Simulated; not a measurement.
Input:

Input for the program:
```yaml
crystal:
  periodic: [false, false, false]
  atoms:
    - {symbol: C, position_ang: [1.61867528, 0.01151370, -0.05790463]}
    - {symbol: C, position_ang: [0.15210933, 0.08235962, 0.04169663]}
    - {symbol: C, position_ang: [-0.93394338, 0.66228183, 0.42136136]}
    - {symbol: C, position_ang: [-1.12049636, -0.63362996, -0.32277600]}
    - {symbol: H, position_ang: [1.98897337, -0.90367361, 0.41198806]}
    - {symbol: H, position_ang: [1.92841166, -0.02334365, -1.10591988]}
    - {symbol: H, position_ang: [2.09549333, 0.86826272, 0.41995368]}
    - {symbol: H, position_ang: [-1.43204361, 1.47774204, 0.91417112]}
    - {symbol: H, position_ang: [-1.40800904, -1.53412646, 0.22085169]}
    - {symbol: H, position_ang: [-1.47089492, -0.62001220, -1.35530879]}
basis:
  gaussian:
    orbitals: def2-TZVPD
hamiltonian:
  xc: {name: B97M-V}
output: {forces: true}
```

What final total energy does it print?

-156.00448 Eh (B97M-V/def2-TZVPD). The basis has 202 functions.
